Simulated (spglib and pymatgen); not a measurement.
Space group P-6m2 (No. 187); a = 3.851 Å, b = 3.851 Å, c = 3.920 Å, α = 90.00°, β = 90.00°, γ = 120.00°

```tsv
atom	site	symmetry	x	y	z
Tb	1a	-6m2	0.0000	0.0000	0.0000
H	1c	-6m2	0.3333	0.6667	0.0000
Se	1f	-6m2	0.6667	0.3333	0.5000
```

The cell is strained by +3 % along [100]; perpendicular directions and fractional coordinates are kept.

Question: Give the symmetry of the changed crystal and its independent sites.

Answer: Orthorhombic, point group mm2 (order 4, from 12), Pearson symbol oS6. Geometry alone; nothing is said of energy. Sites in one of the equivalent settings:

Space group Amm2 (No. 38); a = 3.9204 Å, b = 3.9665 Å, c = 6.6701 Å, α = β = γ = 90.00°

```csv
atom,site,symmetry,x,y,z
Tb,2a,mm2,0.0000,0.0000,0.0000
H,2a,mm2,0.0000,0.0000,0.6667
Se,2b,mm2,0.5000,0.5000,0.8333
```

Structure: Materials Project mp-1207080, relaxed with DFT. (spglib and pymatgen; tolerance 0.01 Å.)
